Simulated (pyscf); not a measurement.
PySCF, gas phase, ωB97X-D3(BJ)/def2-SVP geometries.

Problem. H₂N–Ta(=O)(OH)–OH (SMILES [NH2][Ta](=[O])([OH])[OH]) + H₂O (SMILES O) -> O=Ta(OH)(OH)–OH (SMILES [O]=[Ta]([OH])([OH])[OH]) + NH₃ (SMILES N)
Surface: singlet. Broken: N–Ta, H–O. Formed: O–Ta, H–N. Give ΔE‡ and ΔE from ωB97M-D3(BJ)/def2-TZVP, relative to the separated reactants.

Solution. ΔE‡ = -0.07 eV, ΔE = -0.53 eV. Zero-point energy shifts the barrier by +0.01 eV. It is a four-centre exchange, with an imaginary mode of 831i cm⁻¹. On the reactant side the descent ends in an adduct with a O–Ta contact, 0.44 eV under the separated species and 0.29 eV under the saddle at ωB97X-D3(BJ)/def2-TZVP. On the product side the descent ends in an adduct with a N–Ta contact (not fully relaxed), 0.83 eV under the separated species and 1.18 eV under the saddle at ωB97X-D3(BJ)/def2-TZVP. At ωB97M-D3(BJ) the saddle lies under the separated reactants, which points to a path from their complex (located at ωB97X-D3(BJ) alone). What is counted as formed (O–Ta) is already present as a longer contact in the reactant adduct; forming that adduct is a step of its own. What is counted as broken (N–Ta) persists as a longer contact in the product adduct; parting that adduct is a step of its own. This is the saddle that the search found; another between the same sides may lie lower. Elements past Kr carry the def2 core potentials, without spin-orbit coupling.
